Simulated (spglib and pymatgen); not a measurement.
Space group P6₃/mmc (No. 194); a = b = 5.7782 Å, c = 4.8630 Å, α = β = 90.00°, γ = 120.00°

| atom | site | symmetry | x | y | z |
|---|---|---|---|---|---|
| Ag | 2d | -6m2 | 0.6667 | 0.3333 | 0.2500 |
| Au | 6h | mm2 | 0.1673 | 0.3345 | 0.2500 |

### Question
Do the factor-group analysis of the Γ-point phonons.

### Answer
Point group 6/mmm, 8 atoms in the primitive cell, 24 modes. Γ = A1g + A2g + 2B1g + E1g + 3E2g + 2A2u + B1u + B2u + 3E1u + E2u. Acoustic: A2u + E1u. IR active: A2u + 2E1u. Raman active: A1g + E1g + 3E2g. Silent: A2g + 2B1g + B1u + B2u + E2u. (Labels as in phonopy's character tables, standard setting.)

Structure: Materials Project mp-985287, relaxed with DFT. By spglib and pymatgen, symprec 0.01 Å.
